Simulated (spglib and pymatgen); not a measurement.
## Li₆Cu(B₂O₅)₂: a form to analyse

The cell below is in an arbitrary setting: basis, origin, orientation and order of atoms are not standard.

```cif
data_B4CuLi6O10
_chemical_formula_sum 'B4 Cu1 Li6 O10'
_space_group_name_H-M_alt 'P 1'
_space_group_IT_number 1
_cell_length_a 9.93034
_cell_length_b 9.36623
_cell_length_c 13.14956
_cell_angle_alpha 35.512
_cell_angle_beta 48.099
_cell_angle_gamma 19.809
loop_
_space_group_symop_operation_xyz
  'x, y, z'
loop_
_atom_site_label
_atom_site_type_symbol
_atom_site_fract_x
_atom_site_fract_y
_atom_site_fract_z
_atom_site_occupancy
B1 B 0.48907 0.57463 0.19208 1
B2 B 0.44147 0.54463 0.89728 1
B3 B 0.06867 0.44753 0.26358 1
B4 B 0.86187 0.67173 0.82578 1
Cu1 Cu 0.46527 0.05963 0.04468 1
Li1 Li 0.01437 0.63843 0.56408 1
Li2 Li 0.10277 0.68323 0.25358 1
Li3 Li 0.63287 0.36303 0.69758 1
Li4 Li 0.29767 0.75623 0.39178 1
Li5 Li 0.91617 0.48083 0.52528 1
Li6 Li 0.82777 0.43603 0.83578 1
O1 O 0.10437 0.13843 0.00338 1
O2 O 0.90477 0.75793 0.83818 1
O3 O 0.60387 0.04713 0.65368 1
O4 O 0.68677 0.11543 0.32368 1
O5 O 0.64207 0.49703 0.24618 1
O6 O 0.24377 0.00383 0.76568 1
O7 O 0.32667 0.07213 0.43568 1
O8 O 0.02577 0.36133 0.25118 1
O9 O 0.28847 0.62223 0.84318 1
O10 O 0.82617 0.98083 0.08598 1
```

Reduce this cell to its standard setting and name the space group.

Triclinic, point group -1, Pearson symbol aP21; the primitive cell holds 21 atoms. Sites, in one of the equivalent choices of origin:

Space group P-1 (No. 2); a = 3.3653 Å, b = 6.7680 Å, c = 9.3662 Å, α = 78.80°, β = 89.60°, γ = 86.22°

| atom | site | symmetry | x | y | z |
|---|---|---|---|---|---|
| Li | 2i | 1 | 0.5714 | 0.2089 | 0.4700 |
| Li | 2i | 1 | 0.0297 | 0.4806 | 0.3527 |
| Li | 2i | 1 | 0.4853 | 0.6529 | 0.1239 |
| Cu | 1a | -1 | 0.0000 | 0.0000 | 0.0000 |
| B | 2i | 1 | 0.6155 | 0.2189 | 0.2102 |
| B | 2i | 1 | 0.1236 | 0.1474 | 0.6862 |
| O | 2i | 1 | 0.6460 | 0.2065 | 0.0687 |
| O | 2i | 1 | 0.0247 | 0.2015 | 0.8157 |
| O | 2i | 1 | 0.6804 | 0.0413 | 0.3234 |
| O | 2i | 1 | 0.5296 | 0.3910 | 0.2649 |
| O | 2i | 1 | 0.0575 | 0.2790 | 0.5563 |

Coordinates from mp-1191302 of the Materials Project (computed, not measured). (spglib and pymatgen; tolerance 0.01 Å.)
